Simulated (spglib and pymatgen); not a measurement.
```yaml
crystal:
  lattice:
    - [4.69544, 2.71091, 3.63101]
    - [-4.69544, 2.71091, 3.63101]
    - [0.00000, -5.42183, 3.63101]
  atoms:
    - { symbol: Ho, position: [0.74692, 0.43929, 0.93179] }
    - { symbol: Ho, position: [0.25308, 0.56071, 0.06821] }
    - { symbol: Ho, position: [0.93179, 0.74692, 0.43929] }
    - { symbol: Ho, position: [0.06821, 0.25308, 0.56071] }
    - { symbol: Ho, position: [0.43929, 0.93179, 0.74692] }
    - { symbol: Ho, position: [0.56071, 0.06821, 0.25308] }
    - { symbol: Sc, position: [0.50000, 0.50000, 0.50000] }
    - { symbol: Sc, position: [0.00000, 0.00000, 0.00000] }
    - { symbol: O, position: [0.59359, 0.80756, 0.46341] }
    - { symbol: O, position: [0.40641, 0.19244, 0.53659] }
    - { symbol: O, position: [0.46341, 0.59359, 0.80756] }
    - { symbol: O, position: [0.53659, 0.40641, 0.19244] }
    - { symbol: O, position: [0.80756, 0.46341, 0.59359] }
    - { symbol: O, position: [0.19244, 0.53659, 0.40641] }
    - { symbol: O, position: [0.06997, 0.30737, 0.91323] }
    - { symbol: O, position: [0.93003, 0.69263, 0.08677] }
    - { symbol: O, position: [0.91323, 0.06997, 0.30737] }
    - { symbol: O, position: [0.08677, 0.93003, 0.69263] }
    - { symbol: O, position: [0.30737, 0.91323, 0.06997] }
    - { symbol: O, position: [0.69263, 0.08677, 0.93003] }
```

**Question.** Compute the reciprocal basis b1, b2, b3 (a_i·b_j = 2π δ_ij).

**Answer.** rows in 1/Å:
```
 0.6691   0.3863   0.5768
-0.6691   0.3863   0.5768
 0.0000  -0.7726   0.5768
```

Zone volume 0.8945 Å⁻³.

**Question.** How many irreducible k-points remain of a Γ-centred 8×8×8 mesh, with time reversal?

**Answer.** 90 of 512.

**Question.** Which high-symmetry points and path would a band plot use?

**Answer.** Several could match; the one computed here: the path of Hinuma et al. (seekpath, lattice type hR2): Γ–L, L–T, T–P_0, P_2–Γ, Γ–F.

| point | k1 | k2 | k3 |
|---|---|---|---|
| Γ | 0.0000 | 0.0000 | 0.0000 |
| L | 0.5000 | 0.0000 | 0.0000 |
| T | 0.5000 | -0.5000 | 0.5000 |
| P_0 | 0.4657 | -0.5343 | 0.4657 |
| P_2 | 0.4657 | 0.4657 | 0.4657 |
| F | 0.5000 | -0.5000 | 0.0000 |

Coordinates from mp-13840 of the Materials Project (computed, not measured). (spglib and pymatgen; tolerance 0.01 Å.)
